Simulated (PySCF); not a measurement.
Gas-phase reaction: 2 SO2 + NO2 = 2 SO3 + N

Method: PySCF energies plus ideal-gas RRHO corrections (1 bar). 'Table' is the NASA 1993 thermochemical table (part measured, part estimated). † marks an energy on the PBE0/def2-TZVP geometry and frequencies. MP2 freezes the core. Open shells (unrestricted): NO2 (multiplicity 2), N (multiplicity 4); the rest are closed-shell singlets. MP2 isn't extrapolated to the basis-set limit.

MP2/def2-SVP† gives ΔH°(298 K) = 372.6 kJ.

What does r2SCAN/def2-TZVP† give, and where does the table lie?

r2SCAN/def2-TZVP†: 235.3 kJ. Table: 240.7 kJ.
